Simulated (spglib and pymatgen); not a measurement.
```cif
data_F12Li2Ni2Rh2
_chemical_formula_sum 'Li2 Ni2 Rh2 F12'
_space_group_name_H-M_alt 'P42nm'
_space_group_IT_number 102
_space_group_name_Hall 'P 4n -2n'
_cell_length_a 4.70643
_cell_length_b 4.70643
_cell_length_c 9.31922
_cell_angle_alpha 90.000
_cell_angle_beta 90.000
_cell_angle_gamma 90.000
loop_
_atom_site_label
_atom_site_type_symbol
_atom_site_symmetry_multiplicity
_atom_site_Wyckoff_symbol
_atom_site_fract_x
_atom_site_fract_y
_atom_site_fract_z
_atom_site_occupancy
Li1 Li 2 a 0.00000 0.00000 0.99929 1
Ni1 Ni 2 a 0.00000 0.00000 0.66866 1
Rh1 Rh 2 a 0.00000 0.00000 0.33259 1
F1 F 4 c 0.30610 0.30610 0.99881 1
F2 F 4 c 0.30399 0.30399 0.66722 1
F3 F 4 c 0.30249 0.30249 0.33370 1
```

Q: Describe the stacking of atomic layers parallel to (001) and the surface mesh of an ideal cut.

A: Surface mesh 4.706 Å × 4.706 Å, angle 90.0°, area 22.15 Å². The stacking repeats (up to a lateral shift) every 9.319 Å. Layers (atoms within 0.1 Å grouped), per mesh:

```
layer  height (Å)  atoms  formal charge  gap to next (Å)
-----  ----------  -----  -------------  ---------------
1            0.00  F2 Ni              0             1.54
2            1.55  Rh F2             +1             1.54
3            3.09  F2 Li             -1             1.57
4            4.66  F2 Ni              0             1.54
5            6.21  Rh F2             +1             1.54
6            7.75  F2 Li             -1             1.57
```

With formal charges Li +1, Ni +2, Rh +3, F -1: every repeat unit of whole layers carries a dipole, Tasker type III (polar); the ideal cut needs charge compensation.

Coordinates from mp-1222366 of the Materials Project (computed, not measured). (spglib and pymatgen; tolerance 0.01 Å.)
